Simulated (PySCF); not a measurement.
Gas-phase reaction: 2 AlF₂OH → Al₂O + OH + H + 2 F₂

Computed with PySCF and rigid-rotor harmonic-oscillator thermochemistry at 1 bar. † marks an energy on the PBE0/def2-TZVP geometry and frequencies; other levels use their own. 6-31G* has spherical d functions here. Open shells (unrestricted): OH (multiplicity 2), H (multiplicity 2); the rest are closed-shell singlets. Spin-orbit splitting is ignored; it lowers the true energy and changes the entropy of OH. B3LYP is the form with VWN-RPA correlation. AlF₂OH: computed as isolated molecules; such fragments, hydroxides, amides, oligomers or adducts are transient or little studied in the gas.

HF/def2-TZVP† gives ΔH°(298 K) = 2294 kJ.

### Question
What do M06-2X/def2-TZVP†, PBE0/def2-SVP†, B3LYP/6-31G* give?

### Answer
M06-2X/def2-TZVP†: 2382 kJ; PBE0/def2-SVP†: 2270 kJ; B3LYP/6-31G*: 2227 kJ. For scale, ΔH°(298 K) is 2294 kJ at this level, 2331 kJ at ωB97M-V/def2-TZVP†, and runs from 2204 to 2500 kJ over the 20 levels computed.
